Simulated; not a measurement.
# Sensitivity of the G0W0 gap of LiPS3 (C2/m)

A base run on LiPS3 (C2/m), then changed inputs.

Main program and level: unnamed code; G0W0 on PBE, plane waves, PAW; PAW set soft_1.

## 1. Set-up

The structure is monoclinic, space group C2/m (No. 12). The conventional cell has a = 11.116 Å, b = 7.007 Å, c = 6.525 Å, α = 90.00°, β = 125.57°, γ = 90.00°. Nearest to Li lie 4 S at 2.54 to 2.58 Å. Nearest to P lie 4 S at 1.99 to 2.15 Å. Nearest to S lie 2 P at 2.15 Å. S has 1 P at 2.01 Å and 2 Li at 2.58 Å nearest. Nearest to S lie 1 P at 1.99 Å and 2 Li at 2.54 Å. Farther neighbours and most contacts between anions are not listed.

Geometry: measured cell, ions relaxed with PBE. The runs that relaxed it are not among those shown.

## 2. The base run: 2×2×2 mesh, 469 empty bands, screening to 100 eV, plasmon pole, PAW set soft_1 files

Now the one-shot GW correction: screening in the RPA, then the self-energy of the levels asked for. This step takes PAW set soft_1 files.

input.yaml reads:

```yaml
crystal:
  lattice:
    - [5.5578, -3.5035, 0.0]
    - [5.5578, 3.5035, 0.0]
    - [-3.7957895619, 0.0, 5.3074392707]
  atoms:
    - { symbol: Li, position: [0.7591184309, 0.2408815691, 0.0] }
    - { symbol: Li, position: [0.2408815691, 0.7591184309, 0.0] }
    - { symbol: P, position: [0.1535229576, 0.1535229576, 0.5780140654] }
    - { symbol: P, position: [0.8464770424, 0.8464770424, 0.4219859346] }
    - { symbol: S, position: [0.2240344925, 0.7759655075, 0.5] }
    - { symbol: S, position: [0.7759655075, 0.2240344925, 0.5] }
    - { symbol: S, position: [0.197106774, 0.197106774, 0.3187113102] }
    - { symbol: S, position: [0.802893226, 0.802893226, 0.6812886898] }
    - { symbol: S, position: [0.3227742362, 0.3227742362, 0.940813349] }
    - { symbol: S, position: [0.6772257638, 0.6772257638, 0.059186651] }
kpoints:
  mp_grid: { grid: [2, 2, 2] }
hamiltonian:
  xc: pbe
  pseudopotentials: { kind: paw, paw: { folder: soft_1 } }
scf:
  occupations: { method: fixed }
gw:
  n_empty_bands: 469
  ecut_chi: 100
  qp_bands: [v3, c3]
  qp_kpoints: band_edges
  screening: { model: godby_needs }
```

Command:

```sh
> dft run input.yaml --threads 2 --pin off --max-ram 92160MiB --backend cuda --events-out ev --progress --plain --runs-dir out --devices 1 --max-vram 13GiB
```

Numbers of over 12 decimals in the logs are rounded to 6 here.

Output:

```text
GPUs: using 1 of 1 available (devices: 1).
Engine: dft, x86_64-unknown-linux-gnu
Pseudopotentials: kind: paw
Pseudopotential: Li, paw, valence charge 3, recommended cutoff 420 eV (normal), soft_1/Li.paw
Pseudopotential: P, paw, valence charge 5, recommended cutoff 420 eV (normal), soft_1/P.paw
Pseudopotential: S, paw, valence charge 6, recommended cutoff 420 eV (normal), soft_1/S.paw
Functional definition: PBE
  parameter kappa = 0.804
  parameter beta = 0.066725
  exchange = pbe_x(kappa = kappa, mu = beta*pi^2/3)
  correlation = pbe_c(beta = beta)
device memory: the entry about to start is reckoned to put 1.9 GiB on a device that reports 34.2 GiB free (of which the cap on the GPU budget leaves the run 13.0 GiB)
GPU FFT provider: cuFFT
GPU libraries: cuBLAS 13.8.2, cuFFT 12.4.0, cuSOLVER 12.3.4
Crystal: 10 atoms, lattice volume = 206.690 Å³
Basis set: ecut = 420 eV, 3981 PW (Γ)
Bands: 36, of which v1, the nominal top of the filled ones, is band 26 counted from 1 (25 counted from 0)
Symmetry: 4 space group operations
Space group: C2/m (ITA 12), of the structure as read, at distance tolerance 5.9e-5 Å
k-points: 6 of 8
Non-local potential: Li, projectors of the file, l = 0: 3, l = 1: 2, l = 2: 1
Non-local potential: P, projectors of the file, l = 0: 2, l = 1: 2, l = 2: 1
Non-local potential: S, projectors of the file, l = 0: 2, l = 1: 2, l = 2: 1
PAW form: soft (Blöchl's): semilocal exchange-correlation on the pseudo side does not see the compensation charge
PAW one-centre angular grid: Li, 110 points (default); XC on 96 Gauss nodes
PAW one-centre angular grid: P, 110 points (default); XC on 64 Gauss nodes
PAW one-centre angular grid: S, 110 points (default); XC on 64 Gauss nodes
Initial density: superposition of atomic densities (chi_scale 0.1, normalization cell, long waves kept (reshape's long-wave potential 0.03 eV rms))
Initial wavefunctions: pseudopotential atomic-orbital guess
GPU buffer pool allocated for 91125 grid points (all kernels)
GPU transforms: local potential and band sums: pruned to the plane-wave sphere, on 45×45×45
Functional: x = pbe(κ = 0.804, μ = 0.219515), c = pbe(β = 0.066725)
SCF iter   1: F=—  HF=-7340.619630 eV  |F-HF|=—  |Δ(HF+E_count)|=         —  Δρ=4.46e-2  dr2=6.24e0  ethr=3.10e-3  ⟨swp⟩=5.2  Hψ=1047  notcnv=0  defer=42
preconditioner: auto → Resta (q_TF=auto, 2.168 Å⁻¹)  ε∞=4.0  [insulator: Δε(μ)=2.622 eV  Ē_g=10.392 eV  n_scr=34 (ndim 8)  ℏωp=17.9 eV  f_vac=0.000  ε∞_Penn≈4.0]
SCF iter   2: F=—  HF=-7339.077976 eV  |F-HF|=—  |Δ(HF+E_count)|=    1.54e0  Δρ=2.23e-2  dr2=1.25e0  ethr=3.10e-3  ⟨swp⟩=3.0  Hψ=417  notcnv=0  defer=38
SCF iter   3: F=—  HF=-7338.759098 eV  |F-HF|=—  |Δ(HF+E_count)|=   3.19e-1  Δρ=5.22e-3  dr2=8.02e-2  ethr=2.40e-3  ⟨swp⟩=3.7  Hψ=351  notcnv=0  defer=46
[...]
NSCF: frozen V_eff on 1 k-points
device memory: the entry about to start is reckoned to put 0.8 GiB on a device that reports 37.0 GiB free (of which the cap on the GPU budget leaves the run 13.0 GiB)
NSCF: frozen V_eff on 1 k-points
SCF converged after 9 iterations
Free energy (F): -7338.756914 eV
Harris-Foulkes:  -7338.756914 eV  (|F-HF|=7.02e-9)
Internal energy: -7338.756914 eV  (E = F + TS)
E sigma→0 (E₀):  -7338.756914 eV
Fermi energy:    3.829026 eV
--- Per-component energies (eV) ---
  E_band       = -259.818621
  E_kinetic    = 810.510146
  E_local      = -1404.466832  (includes V_loc(G=0)·N_el)
  E_nonlocal   = 230.144024
  E_hartree    = 427.492773
  E_xc         = -698.474842
  E_vxc        = -642.851954  (∫ρ·V_xc dr)
  E_paw        = -4815.158393  (= ΣΔE_a)
  E_vpaw       = -108.139070  (= ΣTr[D̂ρ^β])
  E_aug_tail   = 0.000510  (compensation charges beyond the density's cutoff)
  E_ewald      = -1888.804300
  E_smearing   = -0.000000  (= −TS)
  E_closure    = 0.000000  (closes the sum)
  Σ components = -7338.756914   (vs F -7338.756914, Δ=0.00e0)
--- Band table (eV; the first three rows and the last of 6) ---
  k-point 0: bands = [... 22 lower, 3.0333, 3.3005, 3.3950, 3.8290, 5.9411, 6.4922, 6.7897, 7.6491, ... 6 higher]
  k-point 1: bands = [... 22 lower, 3.0962, 3.1006, 3.1282, 3.1358, 5.5516, 6.4368, 6.5952, 7.7750, ... 6 higher]
  k-point 2: bands = [... 22 lower, 2.7932, 3.0971, 3.2192, 3.3284, 5.7719, 6.7121, 6.9472, 7.6095, ... 6 higher]
  k-point 5: bands = [... 22 lower, 3.0947, 3.1070, 3.1576, 3.3236, 6.2691, 6.5589, 7.3020, 7.6369, ... 6 higher]
--- G₀W₀: ω_p = 18.6251 eV, 8 q-points, 469 empty bands' worth ---
  eigenvalues of the whole cell's RPA ε∞ on this k-mesh (on a slab, of 1 + 4πα/V) = 4.5917, 4.8908, 6.3286; static W/v taken at q = 0 is 0.191203
  GN-PPA: 463658/1787117 pairs with Re ω̃² < 0 across q-mesh
  gw.qp_kpoints: band_edges: 6 of 6 stored k-points solved, in 1 pass; an edge of the gap read off the rows below is read off those points alone
    ik  band        ε_KS         Σx   Σc(E_QP)       V_xc       Z   E_QP_lin       E_QP  E_QP is
     0    24      3.3005   -18.1144     2.1521   -15.3003  0.7683     2.6352     2.6385  root
     0    25      3.3950   -17.7771     2.1309   -14.9670  0.7691     2.7121     2.7158  root
     0    26      3.8290   -18.4675     2.3270   -15.4405  0.7675     3.1250     3.1289  root
     0    27      5.9411   -10.1780    -3.8649   -14.7616  0.7773     6.6635     6.6598  root
     0    28      6.4922    -9.1113    -3.8370   -13.6042  0.7844     7.1512     7.1481  root
     0    29      6.7897   -10.2231    -4.2581   -15.3137  0.7820     7.6283     7.6222  root
     1    24      3.1006   -17.8708     2.4976   -14.5900  0.7657     2.3108     2.3175  root
     1    25      3.1282   -17.8922     2.2812   -14.9008  0.7675     2.4148     2.4181  root
[...]
5    26      3.3236   -18.2382     2.4349   -15.0661  0.7666     2.5817     2.5863  root
     5    27      6.2691    -9.8887    -4.0301   -14.6897  0.7768     7.0447     7.0400  root
     5    28      6.5589    -8.8228    -3.9649   -13.4805  0.7882     7.2552     7.2517  root
     5    29      7.3020    -9.2298    -4.0984   -14.0684  0.7784     8.0442     8.0422  root
```

It took 30 s on 1 × NVIDIA H100 80GB HBM3 (shared by 6 runs) with 2 threads of AMD EPYC 7R13 (Zen 3), shared host; peak memory 1.5 GiB; 41 s of CPU time.

In the SCF lines HF is the Harris–Foulkes energy and dr2 the Hartree energy of the density residual, in eV; the loop may stop once dr2 is under the threshold and the program's other checks hold. Hψ counts applications of the Hamiltonian.

This step gave:

* bands summed: 495
* plasmon-pole fit frequency: 18.63 eV
* RPA ε∞ on this mesh (eigenvalues): 4.592, 4.891, 6.329
* plane waves in the screening matrix: 479
* q-points in the mesh: 8
* G0W0 gap on the mesh: 3.144 eV
* k of the valence top: 0, 0, 0
* k of the conduction bottom: 0, 0, -0.5
* starting gap on the mesh: 1.723 eV
* Z at the valence top: 0.7675
* Z at the conduction bottom: 0.7802
* least direct G0W0 gap on the computed points: 3.531 eV

The gap on the mesh goes from 1.72 eV to 3.14 eV, a correction of +1.42 eV. Between the two edge states, bare exchange in place of the xc potential would open the gap by 7.70 eV, and correlation takes back 6.28 eV.

## 3. Variant: plasmon pole at a typed frequency

Changes to input.yaml since step 2:

```diff
@@ -29 +29,2 @@
   screening: { model: godby_needs }
+  plasmon_pole_fit_frequency: 40
```

Output:

```text
GPUs: using 1 of 1 available (devices: 1).
[...]
GPU FFT provider: cuFFT
GPU libraries: cuBLAS 13.8.2, cuFFT 12.4.0, cuSOLVER 12.3.4
Crystal: 10 atoms, lattice volume = 206.690 Å³
Basis set: ecut = 420 eV, 3981 PW (Γ)
Bands: 36, of which v1, the nominal top of the filled ones, is band 26 counted from 1 (25 counted from 0)
Symmetry: 4 space group operations
[...]
k-points: 6 of 8
[...]
GPU buffer pool allocated for 91125 grid points (all kernels)
[...]
SCF iter   1: F=—  HF=-7340.619630 eV  |F-HF|=—  |Δ(HF+E_count)|=         —  Δρ=4.46e-2  dr2=6.24e0  ethr=3.10e-3  ⟨swp⟩=5.2  Hψ=1047  notcnv=0  defer=42
[...]
SCF iter   9: F=-7338.756914 eV  HF=-7338.756914 eV  |F-HF|=7.02e-9  |Δ(HF+E_count)|=   1.82e-7  Δρ=1.93e-6  dr2=1.12e-8  ethr=1.92e-10  ⟨swp⟩=16.7  Hψ=1257  notcnv=0
SCF 1 converged in 9 iterations: F = -7338.756914 eV  dr2 = 1.12e-8
[...]
NSCF: frozen V_eff on 6 k-points
[...]
G₀W₀ screening: q 1/6
[... further progress lines ...]
[...]
SCF converged after 9 iterations
Free energy (F): -7338.756914 eV
[...]
Internal energy: -7338.756914 eV  (E = F + TS)
E sigma→0 (E₀):  -7338.756914 eV
Fermi energy:    3.829026 eV
[...]
--- Band table (eV; the first three rows and the last of 6) ---
  k-point 0: bands = [... 22 lower, 3.0333, 3.3005, 3.3950, 3.8290, 5.9411, 6.4922, 6.7897, 7.6491, ... 6 higher]
  k-point 1: bands = [... 22 lower, 3.0962, 3.1006, 3.1282, 3.1358, 5.5516, 6.4368, 6.5952, 7.7750, ... 6 higher]
  k-point 2: bands = [... 22 lower, 2.7932, 3.0971, 3.2192, 3.3284, 5.7719, 6.7121, 6.9472, 7.6095, ... 6 higher]
  k-point 5: bands = [... 22 lower, 3.0947, 3.1070, 3.1576, 3.3236, 6.2691, 6.5589, 7.3020, 7.6369, ... 6 higher]
--- G₀W₀: ω_p = 40.0000 eV, 8 q-points, 469 empty bands' worth ---
[...]
GN-PPA: 530802/1787117 pairs with Re ω̃² < 0 across q-mesh
[...]
0    24      3.3005   -18.1144     2.0516   -15.3003  0.7797     2.5338     2.5381  root
     0    25      3.3950   -17.7771     2.0341   -14.9670  0.7808     2.6148     2.6190  root
     0    26      3.8290   -18.4675     2.2299   -15.4405  0.7790     3.0273     3.0319  root
     0    27      5.9411   -10.1780    -3.9248   -14.7616  0.7883     6.6025     6.5999  root
     0    28      6.4922    -9.1113    -3.9020   -13.6042  0.7955     7.0848     7.0830  root
     0    29      6.7897   -10.2231    -4.3180   -15.3137  0.7934     7.5670     7.5622  root
     1    24      3.1006   -17.8708     2.3927   -14.5900  0.7776     2.2056     2.2125  root
     1    25      3.1282   -17.8922     2.1791   -14.9008  0.7788     2.3108     2.3160  root
[...]
5    26      3.3236   -18.2382     2.3353   -15.0661  0.7786     2.4815     2.4868  root
     5    27      6.2691    -9.8887    -4.0851   -14.6897  0.7882     6.9874     6.9850  root
     5    28      6.5589    -8.8228    -4.0265   -13.4805  0.7995     7.1929     7.1901  root
     5    29      7.3020    -9.2298    -4.1559   -14.0684  0.7924     7.9871     7.9848  root
```

Elapsed: 15 s, on 1 × NVIDIA H100 80GB HBM3 (shared by 6 runs) with 2 threads; peak memory 1.5 GiB; 20 s of CPU time.

The G0W0 gap on the mesh is 3.180 eV.

Against the base:

| setting | base | variant |
| --- | --- | --- |
| plasmon pole fit frequency | - | 40 |

| quantity | variant | base |
| --- | --- | --- |
| starting gap on the mesh | 1.723 | 1.723 |
| G0W0 gap on the mesh | 3.180 | 3.144 |
| least direct G0W0 gap on the computed points | 3.568 | 3.531 |
| Z at the valence top | 0.779 | 0.768 |
| Z at the conduction bottom | 0.791 | 0.780 |

## 4. What came out

```json
{
 "base": "3.14 eV, 30 s",
 "plasmon pole at a typed frequency": "3.18 eV, 15 s"
}
```

Plasmon pole at a typed frequency: the gap moves by +0.04 eV. All runs here use a coarse mesh and modest cutoffs; they test settings and are not final values. The 2×2×2 mesh is coarse for this cell (its supercell is 13 Å along the shortest edge). The RPA ε∞ on it, from the PBE start, is 4.59, 4.89 and 6.33; such meshes misread the long-range screening, most where the gap is narrow.

[Paths, hosts, dates, memory and timing lines, banners, echoed tables and standing remarks are left out of the program output.]

[Logs are printed without paths, hosts, clocks, repeated set-up lines and the standing remarks that a program may print on its own settings, such as how far it seeks lower states.]

[Runs of the session that timed out or met a known fault of the program may be left out.]

[Cells called generated may have been cut or substituted from an entry of the Crystallography Open Database or the Materials Project.]

[Hosts, paths, dates, database ids (printed as entryN), source tags and the programs' standing remarks are cut or masked in the printed files.]
